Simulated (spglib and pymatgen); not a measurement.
Space group C2/m (No. 12); a = 5.9285 Å, b = 9.8262 Å, c = 5.6435 Å, α = γ = 90.00°, β = 94.94°

| atom | site | symmetry | x | y | z |
|---|---|---|---|---|---|
| Li | 8j | 1 | 0.1611 | 0.1710 | 0.6247 |
| Ca | 4g | 2 | 0.0000 | 0.3220 | 0.0000 |
| Mg | 2a | 2/m | 0.0000 | 0.0000 | 0.0000 |
| Si | 4i | m | 0.3217 | 0.0000 | 0.3670 |
| N | 4i | m | 0.1220 | 0.5000 | 0.3131 |
| N | 8j | 1 | 0.1780 | 0.1446 | 0.2521 |

Decompose the zone-centre vibrations into irreducible representations and say which are IR or Raman active.

Point group 2/m, 15 atoms in the primitive cell, 45 modes. Γ = 11Ag + 10Bg + 10Au + 14Bu. Acoustic: Au + 2Bu. IR active: 9Au + 12Bu. Raman active: 11Ag + 10Bg. Silent: none. (Labels as in phonopy's character tables, standard setting.)

Coordinates from mp-1020016 of the Materials Project (computed, not measured). Worked out with spglib and pymatgen to 0.01 Å.
